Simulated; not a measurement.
Input (CCSD(T)/def2-SVPD):

Input for the program:
```yaml
crystal:
  periodic: [false, false, false]
  atoms:
    - {symbol: Cl, position_ang: [-0.54221995, -1.76617131, 0.01326095]}
    - {symbol: Ge, position_ang: [0.51640954, 0.00111244, -0.00070279]}
    - {symbol: Cl, position_ang: [-0.54985823, 1.76381879, -0.01177471]}
    - {symbol: H, position_ang: [2.04022379, 0.00439500, -0.00277659]}
basis:
  gaussian:
    orbitals: def2-SVPD
total_charge: 1
magnetization: {spin_polarized: false}
correlation: {method: ccsd_t, electrons: outside_noble_gas}
output: {forces: true}
```

Output:

```
WARN dft: RAYON_NUM_THREADS=1 ignored (pool sized by the plan → 1); use --threads N
Functional definition: HF
integrals: 0.12 GiB planned
935 factors; integrals over basis functions are off by at most 1.4e-3 eV
mean field: 0.47 GiB planned
mean field evaluation 1: about -81473.3263 eV, gradient 2.7e1 eV
mean field evaluation 2: about -81473.3708 eV, gradient 2.7e1 eV
mean field evaluation 4: about -81475.6492 eV, gradient 2.4e0 eV
mean field evaluation 8: about -81475.6733 eV, gradient 1.9e-1 eV
mean field evaluation 16: about -81475.0373 eV, gradient 1.6e1 eV
mean field -81475.67360359 eV, -2994.1757787368 hartree, gradient 3.4e-6 eV, S^2 0.000000; 0 other end points of the search recorded, 0 dependent functions left out
24 core orbitals not correlated
reference -81475.67360359 eV, -2994.1757787368 hartree; 9, 9 occupied and 67, 67 virtual orbitals, 935 factors
densities: 0.35 GiB planned
second order -9.89980350 eV of doubles, -0.00000000 eV of singles
coupled cluster: 0.26 GiB planned
cycle   1  -10.49453915 eV  change   -5.9e-1 eV  update   7.8e-2
cycle   2  -10.73376113 eV  change   -2.4e-1 eV  update   2.4e-2
cycle   3  -10.79353256 eV  change   -6.0e-2 eV  update   1.4e-2
cycle   4  -10.78873060 eV  change    4.8e-3 eV  update   4.3e-3
cycle   5  -10.78711084 eV  change    1.6e-3 eV  update   1.5e-3
cycle   6  -10.78716690 eV  change   -5.6e-5 eV  update   4.3e-4
cycle   7  -10.78721551 eV  change   -4.9e-5 eV  update   1.2e-4
cycle   8  -10.78725014 eV  change   -3.5e-5 eV  update   3.8e-5
cycle   9  -10.78724674 eV  change    3.4e-6 eV  update   1.2e-5
cycle  10  -10.78724322 eV  change    3.5e-6 eV  update   3.8e-6
perturbative correction -0.34652345 eV, -0.0127345018 hartree
the calculation of the forces begins
Total energy: -81486.80737026 eV, -2994.5849371152 hartree
Atom 0 at    -0.542220    -1.766171     0.013261 Å, force    -0.207730    -0.397573     0.003100 eV/Å
Atom 1 at     0.516410     0.001112    -0.000703 Å, force     0.431049     0.000931    -0.000587 eV/Å
Atom 2 at    -0.549858     1.763819    -0.011775 Å, force    -0.209448     0.396673    -0.002533 eV/Å
Atom 3 at     2.040224     0.004395    -0.002777 Å, force    -0.013871    -0.000030     0.000019 eV/Å
Dipole moment:     0.446718     0.000962    -0.000608 e Å
```
